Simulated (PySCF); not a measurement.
Gas-phase reaction: 3 CH₃SiH + 2 C₃H₄ (allene) = 3 H₃SiCCH + C₃H₈

Method: PySCF energies (xtb for GFN2) plus ideal-gas RRHO corrections (1 bar). † marks an energy on the PBE0/def2-TZVP geometry and frequencies; other levels use their own. MP2 and CCSD(T) freeze the core. 6-31G* has spherical d functions here. All species are closed-shell singlets. B3LYP is the form with VWN-RPA correlation. CH₃SiH: computed as isolated molecules; such fragments, hydroxides, amides, oligomers or adducts are transient or little studied in the gas. MP2 isn't extrapolated to the basis-set limit; its ΔH°(298 K) is -464.1 kJ in def2-SVP and -474.5 kJ in def2-TZVPP. CCSD(T) isn't extrapolated to the basis-set limit; its ΔH°(298 K) is -387.9 kJ in def2-SVP and -401.9 kJ in def2-TZVPP. The harmonic model lacks anharmonicity and excited electronic states, which grow with temperature; levels with a mode under 35 cm⁻¹ are left out. Internal rotation in CH₃SiH, C₃H₈ is treated as a harmonic vibration of one conformer, which makes the entropy rough.

ΔH° and ΔS° at 298 K: B3LYP/6-31G* -330 kJ, -190 J/K; BLYP/def2-TZVP† -331 kJ, -195 J/K; CCSD(T)/def2-TZVPP† -402 kJ, -195 J/K; GFN2-xTB -429 kJ, -176 J/K; HF/6-31G* -396 kJ, -193 J/K; MP2/def2-SVP† -464 kJ, -195 J/K.

Task: With the heat capacities included, give log10 K (1 bar) at 600, 1000, 1200, 1600, 2500 K from B3LYP/6-31G*, BLYP/def2-TZVP†, CCSD(T)/def2-TZVPP†, GFN2-xTB, HF/6-31G*, MP2/def2-SVP†.

Result: 
| T (K) | B3LYP/6-31G* | BLYP/def2-TZVP† | CCSD(T)/def2-TZVPP† | GFN2-xTB | HF/6-31G* | MP2/def2-SVP† |
|---|---|---|---|---|---|---|
| 600 | 18.9 | 18.6 | 24.8 | 28.4 | 24.5 | 30.2 |
| 1000 | 7.6 | 7.3 | 11.0 | 13.8 | 10.8 | 14.3 |
| 1200 | 4.8 | 4.5 | 7.6 | 10.3 | 7.5 | 10.3 |
| 1600 | 1.5 | 1.1 | 3.4 | 5.9 | 3.4 | 5.5 |
| 2500 | -2.0 | -2.4 | -0.9 | 1.3 | -0.9 | 0.4 |
